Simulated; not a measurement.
# W(110) / 1 layer Ta(110) / W(110): resistance against film thickness

Aim: what a thin film of another metal adds to the resistance, first W(110) / 1 layer Ta(110) / W(110).

Program: an electronic-structure code. Level of theory: plane-wave DFT, PBE, PAW files; ballistic transport by layer matching (Landauer), zero bias; PAW set soft_1. Results are calculated unless marked as measured.

**1. Set-up**

The cell holds 10 atoms: 9 W and 1 Ta. Its edges and angles: a = 2.741 Å, b = 2.741 Å, c = 22.684 Å, α = 90.0°, β = 90.0°, γ = 109.5°. It derives from W and Ta. Regions: lead, 9 atoms (9 W); films, 1 atom (1 Ta). The structure is stacked along c, and the current runs across the ab planes.

**2. With 1 layer**

The film is laid into the lead at the lead's in-plane lattice, and the cell closes on the lead's own image. The mesh across the current, 28×28, is finer than the density's, because channels open and close sharply across the zone. Energies from -1 to 1 eV in steps of 0.036 eV cover the slope of the Fermi function at 300 K, so the program can form a conductance.

The input, input.yaml:

```yaml
crystal:
  lattice:
    - [1.5824, -2.2378515411, 0.0]
    - [1.5824, 2.2378515411, 0.0]
    - [0.0, 0.0, 22.6836536326]
  atoms:
    - { symbol: W, position: [0.0, 0.0, 0.049327405] }
    - { symbol: W, position: [0.5, 0.5, 0.1479822151] }
    - { symbol: W, position: [0.0, 0.0, 0.2466370252] }
    - { symbol: W, position: [0.5, 0.5, 0.3452918353] }
    - { symbol: Ta, position: [0.0, 0.0, 0.450672595] }
    - { symbol: W, position: [0.5, 0.5, 0.5560533546] }
    - { symbol: W, position: [0.0, 0.0, 0.6547081647] }
    - { symbol: W, position: [0.5, 0.5, 0.7533629748] }
    - { symbol: W, position: [0.0, 0.0, 0.8520177849] }
    - { symbol: W, position: [0.5, 0.5, 0.950672595] }
kpoints:
  mp_grid: { grid: [14, 14, 2] }
hamiltonian:
  xc: pbe
  pseudopotentials: { kind: paw, paw: { folder: soft_1 } }
scf:
  occupations: { method: fermi_dirac, width: 0.1 }
output:
  transmission: { leads: [[0, 1]], kmesh: [28, 28], e_range: [-1.0, 1.0], de: 0.036 }
  write_potential: true
  write_density: true
  volumetric_format: npy
  elf: true
```

On the command line:

```console
> dft run input.yaml --threads 4 --pin off --max-ram 15360MiB --backend cpu --events-out ev --progress --plain --runs-dir out
```

Numbers of over 12 decimals in the logs are rounded to 6 here.

The log of the run:

```text
Engine: dft, x86_64-unknown-linux-gnu
Pseudopotentials: kind: paw
Pseudopotential: W, paw, valence charge 14, recommended cutoff 420 eV (normal), soft_1/W.paw
Pseudopotential: Ta, paw, valence charge 13, recommended cutoff 420 eV (normal), soft_1/Ta.paw
Functional definition: PBE
  parameter kappa = 0.804
  parameter beta = 0.066725
  exchange = pbe_x(kappa = kappa, mu = beta*pi^2/3)
  correlation = pbe_c(beta = beta)
Crystal: 10 atoms, lattice volume = 160.654 Å³
Basis set: ecut = 420 eV, 3189 PW (Γ)
Bands: 84, of which v1, the nominal top of the filled ones, is band 70 counted from 1 (69 counted from 0)
Symmetry: 8 space group operations
Space group: Cmmm (ITA 65), of the structure as read, at distance tolerance 5.4e-5 Å
k-points: 114 of 392
Non-local potential: W, projectors of the file, l = 0: 3, l = 1: 2, l = 2: 2, l = 3: 1
Non-local potential: Ta, projectors of the file, l = 0: 3, l = 1: 2, l = 2: 2, l = 3: 1
PAW form: soft (Blöchl's): semilocal exchange-correlation on the pseudo side does not see the compensation charge
PAW one-centre angular grid: W, 590 points (default); XC on 64 Gauss nodes
PAW one-centre angular grid: Ta, 590 points (default); XC on 64 Gauss nodes
Initial density: superposition of atomic densities (chi_scale 0.1, normalization cell, long waves of neutral atoms (reshape's long-wave potential 10.14 eV rms, cloud 3.32 Å wide))
Initial wavefunctions: pseudopotential atomic-orbital guess
Functional: x = pbe(κ = 0.804, μ = 0.219515), c = pbe(β = 0.066725)
SCF iter   1: F=—  HF=-103423.308392 eV  |F-HF|=—  |Δ(HF+E_count)|=         —  Δρ=1.42e-1  dr2=5.47e2  ethr=3.10e-3  ⟨swp⟩=4.8  Hψ=35548  notcnv=0  defer=9
preconditioner: auto → Kerker (q_TF=auto, 2.663 Å⁻¹)  [metal: Δε(μ)=0.007 eV  Ē_g=5.489 eV  σ=0.100 eV  W_gap=0.02  n_scr=46 (ndim 8)  ℏωp=22.5 eV  f_vac=0.000  D(μ)=7.33/eV (n_scr^D=74)]
SCF iter   2: F=—  HF=-103414.020305 eV  |F-HF|=—  |Δ(HF+E_count)|=    9.29e0  Δρ=8.05e-2  dr2=1.97e2  ethr=3.10e-3  ⟨swp⟩=3.0  Hψ=16423  notcnv=0  defer=181
SCF iter   3: F=—  HF=-103407.941036 eV  |F-HF|=—  |Δ(HF+E_count)|=    6.08e0  Δρ=2.83e-2  dr2=3.91e1  ethr=3.10e-3  ⟨swp⟩=3.3  Hψ=17503  notcnv=0  defer=104
SCF iter   4: F=—  HF=-103407.140246 eV  |F-HF|=—  |Δ(HF+E_count)|=   8.01e-1  Δρ=1.85e-2  dr2=1.50e1  ethr=3.10e-3  ⟨swp⟩=2.6  Hψ=11921  notcnv=0  defer=56
SCF iter   5: F=—  HF=-103406.748258 eV  |F-HF|=—  |Δ(HF+E_count)|=   3.92e-1  Δρ=3.42e-3  dr2=3.31e-1  ethr=3.10e-3  ⟨swp⟩=3.4  Hψ=18538  notcnv=0  defer=52
SCF iter   6: F=—  HF=-103406.744264 eV  |F-HF|=—  |Δ(HF+E_count)|=   3.99e-3  Δρ=1.94e-3  dr2=1.92e-1  ethr=2.38e-4  ⟨swp⟩=1.1  Hψ=9910  notcnv=0  defer=52
SCF iter   7: F=—  HF=-103406.740192 eV  |F-HF|=—  |Δ(HF+E_count)|=   4.07e-3  Δρ=2.95e-4  dr2=1.05e-3  ethr=1.38e-4  ⟨swp⟩=1.1  Hψ=9530  notcnv=0  defer=52
SCF iter   8: F=—  HF=-103406.740095 eV  |F-HF|=—  |Δ(HF+E_count)|=   9.64e-5  Δρ=1.86e-4  dr2=1.43e-3  ethr=7.54e-7  ⟨swp⟩=2.0  Hψ=12651  notcnv=0  defer=51
SCF iter   9: F=—  HF=-103406.740057 eV  |F-HF|=—  |Δ(HF+E_count)|=   3.80e-5  Δρ=2.47e-5  dr2=2.75e-6  ethr=7.54e-7  ⟨swp⟩=1.7  Hψ=9712  notcnv=0  defer=51
SCF iter  10: F=—  HF=-103406.740061 eV  |F-HF|=—  |Δ(HF+E_count)|=   3.75e-6  Δρ=5.16e-6  dr2=1.76e-6  ethr=1.98e-9  ⟨swp⟩=2.1  Hψ=15620  notcnv=0  defer=50
SCF iter  11: F=—  HF=-103406.740061 eV  |F-HF|=—  |Δ(HF+E_count)|=   1.24e-7  Δρ=1.90e-6  dr2=2.20e-7  ethr=1.27e-9  ⟨swp⟩=1.0  Hψ=9521  notcnv=0  defer=50
SCF iter  12: F=-103406.740061 eV  HF=-103406.740061 eV  |F-HF|=8.59e-9  |Δ(HF+E_count)|=   6.40e-9  Δρ=5.21e-7  dr2=8.78e-9  ethr=7.19e-11  ⟨swp⟩=5.9  Hψ=18320  notcnv=0
SCF 1 converged in 12 iterations: F = -103406.740061 eV  dr2 = 8.78e-9
  greatest PAW one-centre occupation: 0.999 electrons in one spin orbital (limit 2), on the W atom at site 8 (counted from 0), in its partial waves of l = 0
transmission: 699 of 6963 steps passed
transmission: 1395 of 6963 steps passed
[...]
transmission: 6963 of 6963 steps passed
SCF converged after 12 iterations
Free energy (F): -103406.740061 eV
Harris-Foulkes:  -103406.740061 eV  (|F-HF|=8.59e-9)
Internal energy: -103406.600306 eV  (E = F + TS)
E sigma→0 (E₀):  -103406.670184 eV
Entropy (-TS):   -0.139755 eV (-13.976 meV/atom)
Fermi energy:    21.949452 eV
--- Per-component energies (eV) ---
  E_band       = -871.929146
  E_kinetic    = 4189.531669
  E_local      = -5730.951725  (includes V_loc(G=0)·N_el)
  E_nonlocal   = -239.995130
  E_hartree    = 2395.951686
  E_xc         = -2731.323471
  E_vxc        = -2316.714249  (∫ρ·V_xc dr)
  E_paw        = -85505.440613  (= ΣΔE_a)
  E_vpaw       = -1565.702293  (= ΣTr[D̂ρ^β])
  E_aug_tail   = 0.001422  (compensation charges beyond the density's cutoff)
  E_ewald      = -15784.374144
  E_smearing   = -0.139755  (= −TS)
  E_closure    = 0.000000  (closes the sum)
  Σ components = -103406.740061   (vs F -103406.740061, Δ=0.00e0)
--- Band table (eV; the first three rows and the last of 114) ---
  k-point 0: bands = [... 66 lower, 21.1386, 21.2325, 21.3752, 21.4739, 21.6488, 21.7119, 22.6399, 22.6580, ... 10 higher]
  k-point 1: bands = [... 66 lower, 20.8825, 21.1804, 21.2057, 21.3747, 21.8516, 22.2794, 22.3058, 22.3787, ... 10 higher]
  k-point 2: bands = [... 66 lower, 21.0190, 21.1779, 21.3154, 21.3756, 21.5808, 21.8391, 22.2112, 22.9047, ... 10 higher]
  k-point 113: bands = [... 66 lower, 22.2164, 22.4940, 22.6007, 22.7436, 23.8430, 23.8938, 23.9059, 23.9718, ... 10 higher]
--- Transmission ---
  basis      : 63 plane waves across, 33 finite elements along
  points     : 211, standing for a mesh of 28 x 28
  filling    : by the input's occupations and mesh, since the crystals that have channels conduct as metals do. If one of these is a semiconductor, that mesh has misplaced its level
  energies   : 56 from -1.000000 to 0.980000 eV about the Fermi level, 0.036000 eV apart; the leads are filled to 0.000000 eV, and channels, transmission and decay are at 0.008000 eV
  crystal 0  : W1, at the sites [0, 1], period 2.2379 Å, over 20.14 Å; its Hamiltonian steps by up to 3.8 meV
    offset         : up to 0.0000 Å between an atom of the period and one for which it stands
    filled         : 0.7 meV under the level at which it is neutral
    channels       : 8.367347e-1 a spin
    conductance    : 9.1705e14 S/m² at 300 K; may be off by some 0.0 % by where its bands' edges are placed, 8.4 % from the k-mesh, 0.1 % from the distance to neutral
    slowest decay  : 0.0154 /Å at (-0.4643, 0.2143)
  junction   : crystal 0 to crystal 0, -0.70 to 19.75 Å
    transmission   : 5.005697e-1 a spin
    conductance    : 5.4679e14 S/m² at 300 K (5.9095e14 on every other point, 5.4618e14 on every other energy)
    error estimate : 0.1 % from the energy spacing and 0.0 % from band edges of the leads and from resonances (wavevectors taken as independent; lower de), 8.5 % from the k-mesh, 1.0 % from the steps of its leads' Hamiltonians or their offsets (lay more layers), 0.0 % from the distance to neutral
    resistance     : 7.3840e-4 Ω µm² beyond half of each lead's own
```

Run time: 3.7 min. Hardware: 4 threads of Intel Xeon Platinum 8259CL at 2.50GHz (Skylake/Cascade Lake), shared host; peak memory 1.3 GiB.

Reading the cycles: dr2 is the Hartree energy of the density residual (eV), the measure of convergence; HF is the Harris–Foulkes estimate of the energy, which meets the free energy F at convergence.

Numbers from this step:

```yaml
free_energy: -103406.7401 eV
energy_at_zero_smearing: -103406.6702 eV
fermi_energy: 21.95 eV
cell_area: 7.082 Å²
step_of_the_lead_s_potential: 3.8 meV
ballistic_conductance_of_the_lead: 9.17e14 S/m²
estimated_errors_of_the_lead_s_conductance: 0, 8.4, 0.1 % (band edges, k-mesh, distance from neutral)
lead_conductance_per_cell: 0.8383 G₀
conductance_of_the_junction: 5.47e14 S/m²
junction_conductance_per_cell: 0.4998 G₀
estimated_errors_of_the_junction_s_conductance: 0.1, 0, 8.5, 1, 0 % (energy step, band edges, k-mesh, leads' steps, distance from neutral)
area_resistance_that_the_stack_adds_contact_term_taken_off_spin_by_spin: 0.7384 fΩ m²
```

Per spin. Table of transmission, zone mean by energy, zero at the Fermi level:

energy (eV), transmission, zone mean and a bar from the least value:
```
   -1.000      0.644 ##############
   -0.964      0.642 ##############
   -0.892      0.631 #############
   -0.856      0.625 ############
   -0.784      0.602 ###########
   -0.748      0.569 ########
   -0.676      0.557 #######
   -0.640      0.549 ######
   -0.568      0.541 ######
   -0.532      0.542 ######
   -0.460      0.538 #####
   -0.424      0.536 #####
   -0.352      0.515 ###
   -0.316      0.505 ###
   -0.244      0.475 
   -0.208      0.474 
   -0.136      0.491 #
   -0.100      0.497 ##
   -0.028      0.497 ##
    0.008      0.501 ##
    0.080      0.506 ###
    0.116      0.510 ###
    0.188      0.508 ###
    0.224      0.513 ###
    0.296      0.520 ####
    0.332      0.537 #####
    0.404      0.568 ########
    0.440      0.569 ########
    0.512      0.605 ###########
    0.548      0.631 #############
    0.620      0.656 ###############
    0.656      0.670 ################
    0.728      0.708 ###################
    0.764      0.736 ######################
    0.836      0.763 ########################
    0.872      0.780 #########################
    0.944      0.816 ############################
    0.980      0.836 ##############################
```

Per spin. The open channels, zone mean, lead by energy, zero at the Fermi level:

```
energy (eV)  open channels, zone mean, lead
     -1.000                           0.857
     -0.928                           0.860
     -0.856                           0.875
     -0.784                           0.844
     -0.712                           0.760
     -0.676                           0.760
     -0.604                           0.753
     -0.532                           0.788
     -0.460                           0.798
     -0.388                           0.763
     -0.316                           0.747
     -0.244                           0.704
     -0.172                           0.709
     -0.100                           0.788
     -0.028                           0.806
      0.008                           0.837
      0.080                           0.903
      0.152                            1.01
      0.224                            1.05
      0.296                            1.07
      0.368                            1.15
      0.440                            1.19
      0.512                            1.30
      0.584                            1.34
      0.656                            1.34
      0.692                            1.34
      0.764                            1.37
      0.836                            1.44
      0.908                            1.54
      0.980                            1.58
```

Transmission over k1 and k2. At 0.0080 eV from the Fermi level.

Ten even steps from '0' (0.00) to '9' (1.85), each cell a mean:
```
9875555000000689700000555579
7644455000000034300000555557
5554445000000000000000555555
5554445410000000001210455555
3333356562000000003541033333
0000035897200000014542300000
0000002698610000014554420000
0000000046420344445433210000
1000000001122355454100000012
6400000000223567644000000068
9940000000436666744000000069
8970000000447765332000000006
1430000001454654121100000000
0000002333555443123530000000
0000024555411000016884100000
0000014345410000003899520000
2222220145300000000375652222
5555553023100000000025644555
5555555000000000000000544455
6655555000001220000000554446
9975555000006984000000555568
9985555000003999200000555589
```
Columns: k1 (b1) from -0.5 to 0.464; rows upwards: k2 (b2) from -0.5 to 0.464.

Open channels over k1 and k2. At 0.0080 eV from the Fermi level.

Values, 12 rows by 16 columns, each cell a mean:
```
1.86 1.37 1.00 1.57 0.00 0.00 0.00 0.49 1.71 1.22 0.00 0.00 0.43 1.00 1.06 1.67
1.00 1.00 1.08 1.73 0.57 0.08 0.00 0.00 0.00 0.00 0.20 0.29 0.59 1.00 1.00 1.00
0.76 1.00 0.98 2.57 2.00 1.51 0.24 0.00 0.00 0.24 0.96 1.00 1.00 0.88 0.57 0.57
0.49 0.00 0.12 1.35 2.18 2.80 2.29 0.57 0.57 0.82 1.47 1.06 1.00 0.71 0.00 0.00
0.33 0.00 0.00 0.00 0.94 2.29 1.73 1.16 1.29 1.04 1.27 1.14 0.71 0.27 0.08 0.57
1.88 0.73 0.00 0.00 0.00 0.86 1.12 1.94 2.00 1.63 1.00 0.43 0.00 0.00 0.29 2.00
1.71 1.22 0.00 0.08 0.14 0.96 1.06 1.67 1.86 1.37 1.20 0.71 0.00 0.00 0.00 0.49
0.00 0.00 0.10 0.88 1.00 1.61 1.37 1.00 1.00 1.41 2.88 2.55 1.06 0.08 0.00 0.00
0.49 0.00 0.14 1.00 1.00 1.04 1.00 0.14 0.14 0.47 1.92 2.37 2.00 1.27 0.00 0.00
1.00 1.00 1.00 1.00 0.86 0.86 0.49 0.00 0.00 0.00 0.12 1.35 2.14 2.22 1.31 1.43
1.29 1.04 1.00 1.00 0.00 0.00 0.08 0.57 0.33 0.00 0.00 0.00 0.73 1.10 1.00 1.16
2.49 1.63 1.00 1.00 0.37 0.12 0.29 2.00 1.88 0.73 0.00 0.49 0.67 1.08 1.12 1.94
```
Columns: k1 (b1) from -0.5 to 0.464; rows upwards: k2 (b2) from -0.5 to 0.464.

ELF in the ca plane at fractional y = 0.000, with atoms of W and Ta within 0.2 Å of it. It is the smooth field of the valence electrons, not physical close to the nuclei.

Ten even steps from '0' (0.14) to '9' (0.74), each cell a mean:
```
47624434533855833543541595692254344258476244
87324433431588514433452179940353334226873244
43235433452233225433454124312553335422432454
33455433455333455433456422235654345543334554
22245433454222245433455212213554335532223454
75225433441366314433452148721453335314752244
78524433432778723433441398871354344248785244
05724544534822843544541680392254444267067245
```
Columns run along c (16.0 Å, from fractional 0.05 to 0.75 of the cell), rows up along a (2.7 Å). Atoms in or near the plane, at fractional coordinates: W at (0.05, 0.00), W at (0.25, 0.00), Ta at (0.45, 0.00), W at (0.65, 0.00).

Valence density in the ca plane at fractional y = 0.000, with atoms of W and Ta within 0.2 Å of it. It is the smooth field of the valence electrons, not physical close to the nuclei.

Values in e/Å³, 5 rows by 16 columns, each cell a mean:
```
4.1 0.4 0.3 0.5 4.3 1.8 0.3 0.3 1.3 3.9 0.6 0.3 0.3 3.0 3.2 0.3
1.0 0.3 0.4 0.3 1.0 0.5 0.3 0.3 0.4 1.0 0.3 0.3 0.3 0.7 0.8 0.3
0.4 0.3 0.4 0.3 0.4 0.3 0.3 0.3 0.3 0.4 0.3 0.4 0.3 0.4 0.4 0.3
1.9 0.3 0.3 0.4 2.0 0.8 0.3 0.3 0.6 2.0 0.4 0.3 0.3 1.4 1.5 0.3
4.7 0.5 0.3 0.6 4.9 2.3 0.3 0.3 1.6 4.2 0.7 0.3 0.3 3.6 3.8 0.3
```
Columns run along c (16.0 Å, from fractional 0.05 to 0.75 of the cell), rows up along a (2.7 Å). Atoms in or near the plane, at fractional coordinates: W at (0.05, 0.00), W at (0.25, 0.00), Ta at (0.45, 0.00), W at (0.65, 0.00).

Electrostatic potential energy in the ca plane at fractional y = 0.000, with atoms of W and Ta within 0.2 Å of it. With pseudopotentials it is smooth inside the atoms' cores, unlike the true potential.

Values in eV, 5 rows by 16 columns, each cell a mean:
```
-20  16  21  15 -21  -3  22  22   2 -23  12  22  20 -13 -15  20
  4  21  19  20   4  14  20  21  17   4  20  20  21   9   8  21
 16  22  18  22  16  20  20  20  21  16  22  19  21  18  18  21
 -7  19  20  19  -8   8  21  21  12  -8  18  20  21   0  -2  21
-22  15  22  13 -22  -6  22  22  -1 -25  10  22  20 -16 -18  19
```
Columns run along c (16.0 Å, from fractional 0.05 to 0.75 of the cell; values clipped at the 3rd and 97th percentile), rows up along a (2.7 Å). Atoms in or near the plane, at fractional coordinates: W at (0.05, 0.00), W at (0.25, 0.00), Ta at (0.45, 0.00), W at (0.65, 0.00).

The lead's potential steps by 3.8 meV from period to period, small in itself. The program estimates the junction's conductance to 8.5 % from the k-mesh, 0 % from the leads' distance from neutral and 1 % from their steps.

By hand: 1/G − 1/G_lead = 1/0.5468 − 1/0.9171 = 0.738 fΩ m² with G in 10¹⁵ S/m².

**3. With 3 layers, k-mesh 14×14×1, film layers 3**

The stack now holds 3 film layers; the k-mesh follows the cell, and the energies span -0.27 to 0.27 eV.

System of this step: W(110) / 3 layers Ta(110) / W(110). The cell holds 12 atoms: 9 W and 3 Ta. Its edges and angles: a = 2.741 Å, b = 2.741 Å, c = 27.770 Å, α = 90.0°, β = 90.0°, γ = 109.5°. It derives from W and Ta. Regions: lead, 9 atoms (9 W); films, 3 atoms (3 Ta). The structure is stacked along c, and the current runs across the ab planes.

The input, input.yaml:

```yaml
crystal:
  lattice:
    - [1.5824, -2.2378515411, 0.0]
    - [1.5824, 2.2378515411, 0.0]
    - [0.0, 0.0, 27.7696331579]
  atoms:
    - { symbol: W, position: [0.0, 0.0, 0.0402931419] }
    - { symbol: W, position: [0.5, 0.5, 0.1208794258] }
    - { symbol: W, position: [0.0, 0.0, 0.2014657097] }
    - { symbol: W, position: [0.5, 0.5, 0.2820519936] }
    - { symbol: Ta, position: [0.0, 0.0, 0.3681323764] }
    - { symbol: Ta, position: [0.5, 0.5, 0.4597068581] }
    - { symbol: Ta, position: [0.0, 0.0, 0.5512813397] }
    - { symbol: W, position: [0.5, 0.5, 0.6373617225] }
    - { symbol: W, position: [0.0, 0.0, 0.7179480064] }
    - { symbol: W, position: [0.5, 0.5, 0.7985342903] }
    - { symbol: W, position: [0.0, 0.0, 0.8791205742] }
    - { symbol: W, position: [0.5, 0.5, 0.9597068581] }
kpoints:
  mp_grid: { grid: [14, 14, 1] }
hamiltonian:
  xc: pbe
  pseudopotentials: { kind: paw, paw: { folder: soft_1 } }
scf:
  occupations: { method: fermi_dirac, width: 0.1 }
output:
  transmission:
    leads: [[0, 1]]
    kmesh: [28, 28]
    e_range: [-0.27, 0.27]
    de: 0.036
  write_potential: true
  write_density: true
  volumetric_format: npy
```

The log of the run:

```text
[...]
Crystal: 12 atoms, lattice volume = 196.674 Å³
Basis set: ecut = 420 eV, 3907 PW (Γ)
Bands: 99, of which v1, the nominal top of the filled ones, is band 83 counted from 1 (82 counted from 0)
Symmetry: 8 space group operations
[...]
k-points: 57 of 196
[...]
--- Transmission ---
  basis      : 63 plane waves across, 40 finite elements along
  points     : 211, standing for a mesh of 28 x 28
[...]
filled         : 9.5 meV under the level at which it is neutral
    channels       : 8.367347e-1 a spin
[...]
slowest decay  : 0.0137 /Å at (-0.4643, 0.2143)
  junction   : crystal 0 to crystal 0, -0.70 to 24.83 Å
    transmission   : 4.003009e-1 a spin
[...]
resistance     : 1.2238e-3 Ω µm² beyond half of each lead's own
[key lines of the parts left out:]
SCF converged after 14 iterations
Free energy (F): -123273.060768 eV
Fermi energy:    21.303160 eV
```

Run time: 2.3 min. Hardware: 4 threads; peak memory 1.2 GiB; 7.9 min of CPU time.

This step gave:

- free energy: -123273.0608 eV
- energy at zero smearing: -123272.9475 eV
- Fermi energy: 21.30 eV
- step of the lead's potential: 6.5 meV
- ballistic conductance of the lead: 9.10e14 S/m²
- estimated errors of the lead's conductance: 0, 8.4, 0.9 % (band edges, k-mesh, distance from neutral)
- lead conductance per cell: 0.8314 G₀
- conductance of the junction: 4.30e14 S/m²
- junction conductance per cell: 0.3934 G₀
- estimated errors of the junction's conductance: 0.1, 0, 11.1, 2.8, 0.5 % (energy step, band edges, k-mesh, leads' steps, distance from neutral)
- area resistance that the stack adds (contact term taken off, spin by spin): 1.224 fΩ m²

Per spin. The transmission, zone mean by energy, zero at the Fermi level:

| energy (eV) | transmission, zone mean |
| --- | --- |
| -0.270 | 0.391 |
| -0.234 | 0.373 |
| -0.198 | 0.366 |
| -0.162 | 0.364 |
| -0.126 | 0.376 |
| -0.090 | 0.380 |
| -0.054 | 0.378 |
| -0.018 | 0.388 |
| 0.018 | 0.400 |
| 0.054 | 0.406 |
| 0.090 | 0.412 |
| 0.126 | 0.406 |
| 0.162 | 0.397 |
| 0.198 | 0.387 |
| 0.234 | 0.375 |
| 0.270 | 0.371 |

The conductance of the junction is 4.3e14 S/m², 21 % under the 5.5e14 S/m² of the last finished run.

[end of part 1 of 2]

[Logs are printed without paths, hosts, clocks, repeated set-up lines and the standing remarks that a program may print on its own settings, such as how far it seeks lower states.]

[Hosts, paths, dates, database ids (printed as entryN), source tags and the programs' standing remarks are cut or masked in the printed files.]
